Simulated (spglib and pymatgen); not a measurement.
Ba3Mn2O8 in R-3m

Space group R-3m, hexagonal axes (No. 166); a = 5.730 Å, b = 5.730 Å, c = 21.588 Å, α = 90.00°, β = 90.00°, γ = 120.00°

```tsv
atom	site	symmetry	x	y	z
Ba	3a	-3m	0.0000	0.0000	0.0000
Ba	6c	3m	0.0000	0.0000	0.2070
Mn	6c	3m	0.0000	0.0000	0.4075
O	6c	3m	0.0000	0.0000	0.3297
O	18h	.m	0.1726	0.3452	0.1011
```

Q: Expand the sites to the full conventional cell.

A: 39 atoms, in fractional coordinates:

```json
[
 {"atom": "Ba", "x": "0.0000", "y": "0.0000", "z": "0.0000"},
 {"atom": "Ba", "x": "0.3333", "y": "0.6667", "z": "0.6667"},
 {"atom": "Ba", "x": "0.6667", "y": "0.3333", "z": "0.3333"},
 {"atom": "Ba", "x": "0.0000", "y": "0.0000", "z": "0.2070"},
 {"atom": "Ba", "x": "0.0000", "y": "0.0000", "z": "0.7930"},
 {"atom": "Ba", "x": "0.3333", "y": "0.6667", "z": "0.4597"},
 {"atom": "Ba", "x": "0.3333", "y": "0.6667", "z": "0.8737"},
 {"atom": "Ba", "x": "0.6667", "y": "0.3333", "z": "0.1263"},
 {"atom": "Ba", "x": "0.6667", "y": "0.3333", "z": "0.5403"},
 {"atom": "Mn", "x": "0.0000", "y": "0.0000", "z": "0.4075"},
 {"atom": "Mn", "x": "0.0000", "y": "0.0000", "z": "0.5925"},
 {"atom": "Mn", "x": "0.3333", "y": "0.6667", "z": "0.0742"},
 {"atom": "Mn", "x": "0.3333", "y": "0.6667", "z": "0.2592"},
 {"atom": "Mn", "x": "0.6667", "y": "0.3333", "z": "0.7408"},
 {"atom": "Mn", "x": "0.6667", "y": "0.3333", "z": "0.9258"},
 {"atom": "O", "x": "0.0000", "y": "0.0000", "z": "0.3297"},
 {"atom": "O", "x": "0.0000", "y": "0.0000", "z": "0.6703"},
 {"atom": "O", "x": "0.3333", "y": "0.6667", "z": "0.3370"},
 {"atom": "O", "x": "0.3333", "y": "0.6667", "z": "0.9964"},
 {"atom": "O", "x": "0.6667", "y": "0.3333", "z": "0.0036"},
 {"atom": "O", "x": "0.6667", "y": "0.3333", "z": "0.6630"},
 {"atom": "O", "x": "0.0119", "y": "0.5059", "z": "0.2322"},
 {"atom": "O", "x": "0.1607", "y": "0.3215", "z": "0.5656"},
 {"atom": "O", "x": "0.1607", "y": "0.8393", "z": "0.5656"},
 {"atom": "O", "x": "0.1726", "y": "0.3452", "z": "0.1011"},
 {"atom": "O", "x": "0.1726", "y": "0.8274", "z": "0.1011"},
 {"atom": "O", "x": "0.3215", "y": "0.1607", "z": "0.4344"},
 {"atom": "O", "x": "0.3452", "y": "0.1726", "z": "0.8989"},
 {"atom": "O", "x": "0.4941", "y": "0.5059", "z": "0.2322"},
 {"atom": "O", "x": "0.4941", "y": "0.9881", "z": "0.2322"},
 {"atom": "O", "x": "0.5059", "y": "0.0119", "z": "0.7678"},
 {"atom": "O", "x": "0.5059", "y": "0.4941", "z": "0.7678"},
 {"atom": "O", "x": "0.6548", "y": "0.8274", "z": "0.1011"},
 {"atom": "O", "x": "0.6785", "y": "0.8393", "z": "0.5656"},
 {"atom": "O", "x": "0.8274", "y": "0.1726", "z": "0.8989"},
 {"atom": "O", "x": "0.8274", "y": "0.6548", "z": "0.8989"},
 {"atom": "O", "x": "0.8393", "y": "0.1607", "z": "0.4344"},
 {"atom": "O", "x": "0.8393", "y": "0.6785", "z": "0.4344"},
 {"atom": "O", "x": "0.9881", "y": "0.4941", "z": "0.7678"}
]
```

Coordinates from mp-19188 of the Materials Project (computed, not measured). Analysis: spglib and pymatgen, 0.01 Å.
